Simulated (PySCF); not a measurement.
Gas-phase reaction: GaOH + H2 = GaH3 + O

Computed with PySCF (xtb for GFN2) and rigid-rotor harmonic-oscillator thermochemistry at 1 bar. † marks an energy on the PBE0/def2-TZVP geometry and frequencies; other levels use their own. CCSD(T) freezes the core. 6-31G* has spherical d functions here. Open shells (unrestricted): O (multiplicity 3, electronic degeneracy 9); the rest are closed-shell singlets. GFN2 has no spin-polarisation term. Spin-orbit splitting is ignored; it lowers the true energy and changes the entropy of O. B3LYP is the form with VWN-RPA correlation. Ga: all electrons, no relativistic terms. GaOH, GaH3: computed as isolated molecules; such fragments, hydroxides, amides, oligomers or adducts are transient or little studied in the gas. CCSD(T) isn't extrapolated to the basis-set limit; its ΔH°(298 K) is 470.3 kJ in def2-SVP and 506.8 kJ in def2-TZVPP. The harmonic model lacks anharmonicity and excited electronic states, which grow with temperature; levels with a mode under 35 cm⁻¹ are left out. Warning, point group unlike the PBE0 one: GaOH (GFN2-xTB).

ΔH° and ΔS° at 298 K: B3LYP/6-31G* 516 kJ, 2 J/K; CCSD(T)/def2-SVP† 470 kJ, 2 J/K; GFN2-xTB 989 kJ, 19 J/K; HF/def2-TZVP† 294 kJ, 2 J/K; M06-2X/def2-TZVP† 549 kJ, 2 J/K.

With the heat capacities included, give log10 K (1 bar) at 600, 1000, 1200, 1400, 2000 K from B3LYP/6-31G*, CCSD(T)/def2-SVP†, GFN2-xTB, HF/def2-TZVP†, M06-2X/def2-TZVP†.


```json
[
 {"T (K)": "600", "B3LYP/6-31G*": "-44.9", "CCSD(T)/def2-SVP†": "-40.9", "GFN2-xTB": "-85.1", "HF/def2-TZVP†": "-25.6", "M06-2X/def2-TZVP†": "-47.8"},
 {"T (K)": "1000", "B3LYP/6-31G*": "-26.9", "CCSD(T)/def2-SVP†": "-24.5", "GFN2-xTB": "-50.7", "HF/def2-TZVP†": "-15.3", "M06-2X/def2-TZVP†": "-28.7"},
 {"T (K)": "1200", "B3LYP/6-31G*": "-22.4", "CCSD(T)/def2-SVP†": "-20.4", "GFN2-xTB": "-42.0", "HF/def2-TZVP†": "-12.7", "M06-2X/def2-TZVP†": "-23.8"},
 {"T (K)": "1400", "B3LYP/6-31G*": "-19.1", "CCSD(T)/def2-SVP†": "-17.4", "GFN2-xTB": "-35.8", "HF/def2-TZVP†": "-10.9", "M06-2X/def2-TZVP†": "-20.4"},
 {"T (K)": "2000", "B3LYP/6-31G*": "-13.2", "CCSD(T)/def2-SVP†": "-12.1", "GFN2-xTB": "-24.7", "HF/def2-TZVP†": "-7.5", "M06-2X/def2-TZVP†": "-14.1"}
]
```
